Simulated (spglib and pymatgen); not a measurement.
CrO₂ structure problem

CrO$_{2}$: tetragonal, a = 4.4713 Å, b = 4.4713 Å, c = 2.9952 Å, α = 90.00°, β = 90.00°, γ = 90.00°.

Question: Give the spacings of the planes (023) and (1 -1 0) and the angle between them.

Answer: d(023) = 0.912 Å, d(1 -1 0) = 3.162 Å, angle between normals 106.8°; both lie in the zone [3 3 -2].

Question: Give the spacings of the planes (3 3 -1) and (-2 3 3) and the angle between them.

Answer: d(3 3 -1) = 0.994 Å, d(-2 3 3) = 0.778 Å, angle between normals 98.2°; both lie in the zone [12 -7 15].

Question: Give the spacings of the planes (1 1 -1) and (-2 3 -1) and the angle between them.

Answer: d(1 1 -1) = 2.174 Å, d(-2 3 -1) = 1.146 Å, angle between normals 66.3°; both lie in the zone [235].

Coordinates from mp-1281333 of the Materials Project (computed, not measured). Analysis: spglib and pymatgen, 0.01 Å.
